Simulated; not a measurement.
# What TaInS3 (model cell, started as cubic perovskite with Ta in the octahedra) distorts into, part 3 of 3

Wanted: the energy along a soft mode of TaInS3 (model cell, started as cubic perovskite with Ta in the octahedra) and the structure at the end.

DFT PBE, scalar-relativistic, plane waves, PAW; PAW set soft_1.

So far. Step 5 (Energy along the mode, all amplitudes (two of the runs …): The lowest of the steps tried is at 0.04 Å, 1.07 meV/atom below the parent; the bottom of the well need not coincide with a step. Step 7 (The new phase in its own primitive cell): The largest force component left is 0.25 meV/Å and the pressure is -0.003 GPa, within the tolerances set. The cell now holds 22.95 Å³/atom. The relaxed cell has a = 6.875, c = 9.711 Å (conventional setting).

The structure was built from a prototype and need not be the compound's stable phase.

### Step 8. Modes of the new phase

A relaxed structure may still be a saddle point, so its zone-centre modes are computed. No field response is asked, since the mesh shows no gap.

File input.yaml:

```yaml
crystal:
  lattice:
    - [-3.4377008335, 3.4377008335, 4.8555555232]
    - [3.4377008335, -3.4377008335, 4.8555555232]
    - [3.4377008335, 3.4377008335, -4.8555555232]
  atoms:
    - { symbol: In, position: [0.75, 0.75, 0.0] }
    - { symbol: In, position: [0.25, 0.25, 0.0] }
    - { symbol: Ta, position: [0.0, 0.5, 0.5] }
    - { symbol: Ta, position: [0.5, 0.0, 0.5] }
    - { symbol: S, position: [0.75, 0.25, 0.5] }
    - { symbol: S, position: [0.25, 0.75, 0.5] }
    - { symbol: S, position: [0.2454168593, 0.7454168593, 0.9908337186] }
    - { symbol: S, position: [0.7545831407, 0.2545831407, 0.0091662813] }
    - { symbol: S, position: [0.2545831407, 0.2454168593, 0.5] }
    - { symbol: S, position: [0.7454168593, 0.7545831407, 0.5] }
kpoints:
  mp_grid: { grid: [8, 8, 8] }
hamiltonian:
  xc: pbe
  pseudopotentials: { kind: paw, paw: { folder: soft_1 } }
scf:
  occupations: { method: methfessel_paxton, width: 0.2 }
output:
  eigenvalues: true
phonons:
  method: dfpt
```

Started as:

```sh
$ dft run input.yaml --threads 4 --pin off --max-ram 16384MiB --backend cpu --events-out ev --progress --plain --runs-dir out
```

Numbers of over 12 decimals in the logs are rounded to 6 here.

The log of the run:

```text
[...]
Crystal: 10 atoms, lattice volume = 229.528 Å³
Basis set: ecut = 420 eV, 4477 PW (Γ), exchange–correlation on 96×96×96 points (8 copies of the dense FFT grid, shifted against one another)
Bands: 54, of which v1, the nominal top of the filled ones, is band 44 counted from 1 (43 counted from 0)
Symmetry: 16 space group operations
k-points: 260 of 512 (irreducible under 1 space group operation, time reversal used)
[...]
SCF iter   1: F=—  HF=-36480.872209 eV  |F-HF|=—  |Δ(HF+E_count)|=         —  Δρ=2.60e-2  dr2=1.45e0  ethr=3.10e-3  ⟨swp⟩=6.3  Hψ=55765  notcnv=0
[...]
SCF iter  13: F=-36480.466037 eV  HF=-36480.466037 eV  |F-HF|=2.18e-11  |Δ(HF+E_count)|=  2.91e-11  S|Δr|=    0.00e0  Δρ=1.79e-8  dr2=8.29e-13  ethr=1.00e-12  ⟨swp⟩=13.2  Hψ=75320  notcnv=0
SCF 1 converged in 13 iterations: F = -36480.466037 eV  dr2 = 8.29e-13
[...]
DFPT response loops at Γ: preconditioner auto → Kerker (q_TF=auto, 2.325 Å⁻¹) (partly filled bands, converged f_vac=0.001); β = 1.00, the filter's whole step (`scf.mixing.beta` (0.50) is not read by the response loops under this deck's `scf.mixing.preconditioner`; to damp them name `kerker` or `kerker_dos`, under which they read `scf.mixing.beta`, and type it under 1.00, their step now; both keys bind the ground state too); Broyden in place of MSR1
SCF converged after 13 iterations
[...]
Free energy (F): -36480.466037 eV
[...]
Internal energy: -36480.476900 eV  (E = F + TS)
E sigma→0 (E₀):  -36480.468753 eV
Entropy (-TS):   0.010863 eV (1.086 meV/atom)
Fermi energy:    7.660134 eV
[...]
--- Band table (eV; the first three rows and the last of 260) ---
  k-point 0: bands = [... 40 lower, 6.8297, 7.1356, 7.2077, 7.2077, 7.7548, 7.7548, 7.8161, 9.6164, ... 6 higher]
  k-point 1: bands = [... 40 lower, 6.7170, 7.2143, 7.4353, 7.4950, 7.7542, 7.9312, 7.9881, 9.6362, ... 6 higher]
  k-point 2: bands = [... 40 lower, 6.7591, 6.8625, 6.8777, 7.2308, 7.7527, 8.8325, 8.8420, 9.6479, ... 6 higher]
  k-point 259: bands = [... 40 lower, 6.8092, 6.8092, 7.1748, 7.7863, 7.8171, 9.6465, 9.8594, 9.9413, ... 6 higher]
--- Phonons (Γ-DFPT): 8 representative perturbations + reference, on 260 of 512 k-points (Σ response iterations 26) ---
  k mesh reduced under 1 symmetry operation, with k and −k counted as one. Each operation leaves every solved perturbation unchanged. A smaller set is not used because it would not reduce the number of displacements times k-points to solve
  ASR residual: 1.163e-4 → 0.000e0 eV/Å²; symmetrization residual: 2.116e-5 eV/Å²
  ASR residual per site (eV/Å²): 7.70e-5 7.70e-5 1.16e-4 1.16e-4 8.01e-5 8.01e-5 7.70e-5 7.70e-5 7.70e-5 7.70e-5
  Γ frequencies (cm⁻¹): -90.30 -90.30 -85.60 -28.94 -22.91 -22.91 0.00 0.00 0.00 23.65 23.65 24.25 34.90 39.58 39.58 77.38 113.23 113.23 113.27 154.23 154.41 154.41 191.54 193.51 193.51 221.02 305.51 311.81 311.81 476.90
  non-analytic LO–TO correction: not included (Born effective charges unavailable; polar crystals: no LO–TO splitting at Γ)
```

Run time: 15 min. Hardware: 4 threads of Arm Neoverse V1, shared host; peak memory 8.5 GiB; 60 min of CPU time.

This step gave:

```
sum-rule residual before enforcement                    : 1.16e-4 eV/Å²
point group                                             : 4/mmm
highest optical mode at the zone centre (no LO-TO term) : 476.9 cm⁻¹
lowest optical zone-centre mode                         : -90.3 cm⁻¹
```

Patterns of degenerate modes are one choice out of their space. The modes at Γ (shares of kinetic energy by element, %) (negative means imaginary):

```tsv
mode	frequency (cm⁻¹)	symmetry	In %	Ta %	S %
1	-90.3	Eg	0	0	100
2	-90.3	Eg	0	0	100
3	-85.6	B1g	0	0	100
4	-28.9	A2u	31	2	67
5	-22.9	Eu	44	2	53
6	-22.9	Eu	44	2	53
7	0.0	acoustic	29	46	25
8	0.0	acoustic	29	46	25
9	0.0	acoustic	29	46	25
10	23.6	Eg	100	0	0
11	23.6	Eg	100	0	0
12	24.2	A2g	100	0	0
13	34.9	A2u	40	51	10
14	39.6	Eu	26	55	19
15	39.6	Eu	26	55	19
16	77.4	B2g	0	0	100
17	113.2	Eu	0	0	100
18	113.2	Eu	0	0	100
19	113.3	B1u	0	0	100
20	154.2	B1u	0	100	0
21	154.4	Eu	0	92	8
22	154.4	Eu	0	92	8
23	191.5	A2g	0	0	100
24	193.5	Eg	0	0	100
25	193.5	Eg	0	0	100
26	221.0	A1g	0	0	100
27	305.5	A2u	0	1	99
28	311.8	Eu	0	4	96
29	311.8	Eu	0	4	96
30	476.9	B2g	0	0	100
```

Displacements in mode 2 (-90.3 cm⁻¹), the largest set to 1:
```
In1  0.00  0.00  0.00
In2  0.00  0.00  0.00
Ta3  0.00  0.00  0.00
Ta4  0.00  0.00  0.00
S5  -0.02  1.00  0.00
S6   0.02 -1.00  0.00
S7   0.00  0.00  0.69
S8   0.00  0.00 -0.69
S9   0.00  0.00  0.72
S10  0.00  0.00 -0.72
```

Displacements in mode 17 (113.2 cm⁻¹), the largest set to 1:
```
In1  0.00  0.00  0.00
In2  0.00  0.00  0.00
Ta3  0.01  0.01  0.00
Ta4 -0.01  0.01  0.00
S5  -0.03  1.00  0.00
S6  -0.03  1.00  0.00
S7   0.53 -0.53  0.00
S8   0.53 -0.53  0.00
S9  -0.50 -0.50  0.00
S10 -0.50 -0.50  0.00
```

Before it was imposed, the acoustic sum rule was missed by 1.2e-4 eV/Å². Small misses are needed for a sound result but don't prove that mesh and cutoff are converged. The lowest optical mode is imaginary, 90.3i cm⁻¹, so the energy falls along it.

### Step 9. Outcome

* unstable mode of the parent: q = (-0.5, -0.5, -0.5), 101i cm⁻¹
* depth at the lowest point sampled: 1.07 meV/atom
* largest atomic shift at that point: 0.04 Å
* space group reached (within 0.01 Å): I4/mcm
* energy gained over the parent (first relaxation, on the mesh of the frozen mode): 1.15 meV/atom
* volume per atom, phase reached: 23.0 Å³
* lowest optical zone-centre mode, phase reached: -90.3 cm⁻¹
* highest optical mode at the zone centre (no LO-TO term), phase reached: 477 cm⁻¹

In words: Along this mode the structure falls into I4/mcm, 1.15 meV/atom below the parent. At the parent's cell the well is 1.066 meV/atom deep on the steps tried, with its lowest point at a shift of 0.04 Å. Relaxing atoms and cell changes the gain by +0.08 meV/atom against the lowest step (energies at zero smearing). The new phase still has an imaginary mode at the zone centre of its cell, so it is a saddle point on the way to a lower structure. Of the 6 patterns followed to their end from this parent, this one ends 79.7 meV/atom above the lowest, R-3c. Another end point lies within 1 meV/atom; how such a difference moves with mesh and cutoff was not tested. Each path keeps the symmetry of its pattern, so a lower phase may lie along a pattern not tried. With no gap, or one that is small against the smearing, the frequencies hang on the k mesh and the smearing, most of all near Kohn anomalies. A semilocal functional can close a gap that the real compound would have, so the metallic treatment may be an artefact of the level. Spin-orbit coupling is left out, which can matter for the heavy elements here. The starting cell was built on a prototype and not taken from a measurement, so the phase need not exist.

[Logs are printed without paths, hosts, clocks, repeated set-up lines and the standing remarks that a program may print on its own settings, such as how far it seeks lower states.]

[Hosts, paths, dates, database ids (printed as entryN), source tags and the programs' standing remarks are cut or masked in the printed files.]
